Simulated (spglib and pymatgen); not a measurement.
```
Rb3FeF6
1.0
    0.00000     4.53177     4.53177
    4.53177     0.00000     4.53177
    4.53177     4.53177     0.00000
Rb Fe F
3 1 6
Cartesian
  2.26589   2.26589   2.26589
  6.79766   6.79766   6.79766
  4.53177   4.53177   4.53177
  0.00000   0.00000   0.00000
  1.93471   4.53177   4.53177
  7.12884   4.53177   4.53177
  4.53177   1.93471   4.53177
  4.53177   7.12884   4.53177
  4.53177   4.53177   1.93471
  4.53177   4.53177   7.12884
```

Q: Give the reciprocal lattice vectors (with 2π) and the volume of the Brillouin zone.

A: rows in 1/Å:
```
-0.6932   0.6932   0.6932
 0.6932  -0.6932   0.6932
 0.6932   0.6932  -0.6932
```

Zone volume 1.333 Å⁻³.

Q: How many irreducible k-points remain of a Γ-centred 5×5×5 mesh, with time reversal?

A: 10 of 125.

Q: Give a standard band path and its points in this reciprocal basis.

A: One answer among several that fit: the path of Hinuma et al. (seekpath, lattice type cF2): Γ–X, X–U, K–Γ, Γ–L, L–W, W–X.

```tsv
point	k1	k2	k3
Γ	0.0000	0.0000	0.0000
X	0.5000	0.0000	0.5000
U	0.6250	0.2500	0.6250
K	0.3750	0.3750	0.7500
L	0.5000	0.5000	0.5000
W	0.5000	0.2500	0.7500
```

Coordinates from mp-1113833 of the Materials Project (computed, not measured). (spglib and pymatgen; tolerance 0.01 Å.)
